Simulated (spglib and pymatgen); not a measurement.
Cs₂NaNdBr₆: one structure

Space group Fm-3m (No. 225); a = b = c = 11.670 Å, α = β = γ = 90.00°

```
atom  site  symmetry       x       y       z
----  ----  --------  ------  ------  ------
Cs      8c      -43m  0.2500  0.2500  0.2500
Na      4b      m-3m  0.5000  0.5000  0.5000
Nd      4a      m-3m  0.0000  0.0000  0.0000
Br     24e      4m.m  0.0000  0.0000  0.2475
```

Problem. With the formal charges Cs +1, Na +1, Nd +3, Br -1, give the electrostatic site potentials and the Ewald energy per formula unit.

Solution. Ewald energy -65.86 eV per Cs2NaNdBr6 (-6354 kJ/mol). Potentials: Cs (8c) -6.65 V, Na (4b) -10.74 V, Nd (4a) -19.81 V, Br (24e) 8.04 V (zero of potential: the cell average). This is the point-charge term alone, without repulsion, polarisation or covalency.

Structure: Materials Project mp-1112145, relaxed with DFT. Worked out with spglib and pymatgen to 0.01 Å.
